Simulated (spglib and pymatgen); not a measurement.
HoFeCo in Imma

```cif
data_Co4Fe4Ho4
_chemical_formula_sum 'Ho4 Fe4 Co4'
_space_group_name_H-M_alt 'Imma'
_space_group_IT_number 74
_space_group_name_Hall '-I 2b 2'
_cell_length_a 5.18671
_cell_length_b 5.21616
_cell_length_c 6.96932
_cell_angle_alpha 90.000
_cell_angle_beta 90.000
_cell_angle_gamma 90.000
loop_
_atom_site_label
_atom_site_type_symbol
_atom_site_symmetry_multiplicity
_atom_site_Wyckoff_symbol
_atom_site_fract_x
_atom_site_fract_y
_atom_site_fract_z
_atom_site_occupancy
Ho1 Ho 4 e 0.00000 0.75000 0.12936 1
Fe1 Fe 4 c 0.25000 0.25000 0.25000 1
Co1 Co 4 b 0.00000 0.00000 0.50000 1
```

Q: How many optical modes are there at Γ, of which symmetry, and which show in IR and Raman spectra?

A: Point group mmm, 6 atoms in the primitive cell, 18 modes. Γ = Ag + B2g + B3g + 2Au + 5B1u + 4B2u + 4B3u. Acoustic: B1u + B2u + B3u. IR active: 4B1u + 3B2u + 3B3u. Raman active: Ag + B2g + B3g. Silent: 2Au. (Labels as in phonopy's character tables, standard setting.)

Q: Can this crystal be polar, piezoelectric or chiral, and how many independent tensor components has it?

A: 
- Point group: mmm
- Centre of inversion: yes
- Chiral (Sohncke) group: no
- Spontaneous polarisation: forbidden
- Dielectric tensor: 3 independent; non-zero ε11, ε22, ε33
- Piezoelectric tensor: all zero
- Elastic tensor: 9 independent; non-zero C11, C12, C13, C22, C23, C33, C44, C55, C66

(Cartesian frame: a along x, b in the xy plane; Voigt indices.)

Coordinates from mp-1223978 of the Materials Project (computed, not measured). (spglib and pymatgen; tolerance 0.01 Å.)
